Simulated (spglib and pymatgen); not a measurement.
## MgTi2(PO5)2 in P2₁/c

Space group P2₁/c (No. 14); a = 7.4330 Å, b = 7.4702 Å, c = 7.4476 Å, α = γ = 90.00°, β = 119.71°

```
atom  site  symmetry       x       y       z
----  ----  --------  ------  ------  ------
Mg      2a        -1  0.0000  0.0000  0.0000
Ti      4e         1  0.2666  0.2785  0.2944
P       4e         1  0.7554  0.3798  0.0056
O       4e         1  0.5572  0.2329  0.4282
O       4e         1  0.0591  0.7496  0.4142
O       4e         1  0.2610  0.5066  0.1753
O       4e         1  0.2137  0.0042  0.3140
O       4e         1  0.2314  0.3422  0.4999
```

Q: Do the factor-group analysis of the Γ-point phonons.

A: Point group 2/m, 30 atoms in the primitive cell, 90 modes. Γ = 21Ag + 21Bg + 24Au + 24Bu. Acoustic: Au + 2Bu. IR active: 23Au + 22Bu. Raman active: 21Ag + 21Bg. Silent: none. (Labels as in phonopy's character tables, standard setting.)

Coordinates from mp-561065 of the Materials Project (computed, not measured). By spglib and pymatgen, symprec 0.01 Å.
